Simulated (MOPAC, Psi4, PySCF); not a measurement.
Intermolecular potential of F6Si2 ··· H2S (SMILES F[Si](F)(F)[Si](F)(F)F and S). Monomers: optimised at B3LYP-D3(BJ) (def2-TZVP), held rigid. Orientation: a higher rigid-body minimum at GFN2-xTB. R is the distance of the centres of mass, along which the second monomer moves.

Geometry at R = 5.28 Å (first 8 atoms: monomer A):
```
11

F      1.8175    -0.3611    -1.3112
Si     1.1569    -0.1003     0.1001
F      1.7770     1.2219     0.7027
F      1.5332    -1.3032     1.0530
Si    -1.1569     0.1003    -0.1005
F     -1.5343     1.3071    -1.0480
F     -1.7764    -1.2196    -0.7085
F     -1.8170     0.3548     1.3123
S      3.9359    -3.4851    -0.9131
H      3.4441    -2.4414    -1.5997
H      3.3184    -3.1085     0.2180
```

Computed with: PM6, restricted, heats of formation (MOPAC); RKS-B3LYP/6-31G* = restricted B3LYP/6-31G*, spherical d, no counterpoise correction run with PySCF; RKS-BP86/6-31G* = restricted BP86/6-31G*, spherical d, no counterpoise correction (PySCF 2.14.0); wB97X-D/def2-TZVP, counterpoise-corrected (Psi4).

Interaction energies in kJ/mol; the last columns give the difference from wB97X-D:

```csv
R / Å,PM6,RKS-B3LYP/6-31G*,RKS-BP86/6-31G*,wB97X-D/def2-TZVP,PM6 − wB97X-D/def2-TZVP,RKS-B3LYP/6-31G* − wB97X-D/def2-TZVP,RKS-BP86/6-31G* − wB97X-D/def2-TZVP
4.88,10.49,-1.76,2.02,1.37,9.12,-3.13,0.65
5.05,5.33,-4.23,-0.54,-1.91,7.24,-2.33,1.36
5.28,1.37,-4.68,-1.49,-3.44,4.81,-1.24,1.95
5.49,-0.06,-3.84,-1.27,-3.54,3.47,-0.30,2.27
5.64,-0.38,-3.04,-0.93,-3.31,2.93,0.27,2.38
5.98,-0.36,-1.50,-0.29,-2.57,2.21,1.07,2.28
6.29,-0.22,-0.73,-0.08,-1.92,1.70,1.19,1.83
6.76,-0.11,-0.29,-0.08,-1.13,1.03,0.84,1.06
7.50,-0.06,-0.13,-0.09,-0.51,0.45,0.37,0.41
8.47,-0.04,-0.07,-0.06,-0.21,0.17,0.15,0.15
9.75,-0.03,-0.03,-0.03,-0.08,0.06,0.05,0.05
```

PM6 is furthest from wB97X-D/def2-TZVP at 4.88 (9.12 kJ/mol, above); its mean absolute difference over the points is 3.02 kJ/mol.

RKS-B3LYP/6-31G* is furthest from wB97X-D/def2-TZVP at 4.88 (-3.13 kJ/mol, below); its mean absolute difference over the points is 0.99 kJ/mol.

RKS-BP86/6-31G* is furthest from wB97X-D/def2-TZVP at 5.64 (2.38 kJ/mol, above); its mean absolute difference over the points is 1.31 kJ/mol.
